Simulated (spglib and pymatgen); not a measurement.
Simulated powder pattern, Cu Kα, λ = 1.54184 Å (kinematic, ideal powder, no thermal factors, no anomalous dispersion; the 14 strongest lines at most, above 1 %, up to 2θ = 90°):

| 2θ (°) | I/Imax (%) |
|---|---|
| 20.24 | 14 |
| 26.00 | 10 |
| 30.12 | 27 |
| 33.18 | 70 |
| 36.56 | 100 |
| 40.20 | 31 |
| 41.16 | 28 |
| 51.84 | 13 |
| 55.85 | 16 |
| 58.89 | 20 |
| 60.03 | 27 |
| 71.69 | 15 |
| 72.00 | 14 |
| 72.72 | 12 |

Task: Which structure gives this pattern?
A) Yb(MnSi)2, I4/mmm (No. 139), a = b = 3.9295 Å, c = 10.3420 Å, α = β = γ = 90.00°
B) YbMnGe, Pnma (No. 62), a = 7.1954 Å, b = 4.2366 Å, c = 7.6183 Å, α = β = γ = 90.00°
C) Yb(FeGe)2, I4/mmm (No. 139), a = b = 3.8913 Å, c = 10.7067 Å, α = β = γ = 90.00°
D) YbMnGe, P-62m (No. 189), a = b = 6.8530 Å, c = 4.3865 Å, α = β = 90.00°, γ = 120.00°

Result: D, YbMnGe, P-62m (No. 189), a = b = 6.8530 Å, c = 4.3865 Å, α = β = 90.00°, γ = 120.00°

Other candidates: Yb(FeGe)2, DFT-relaxed, Materials Project mp-20510; YbMnGe, DFT-relaxed, Materials Project mp-19878; Yb(MnSi)2, DFT-relaxed, Materials Project mp-13398.

Coordinates from mp-21062 of the Materials Project (computed, not measured). Worked out with spglib and pymatgen to 0.01 Å.
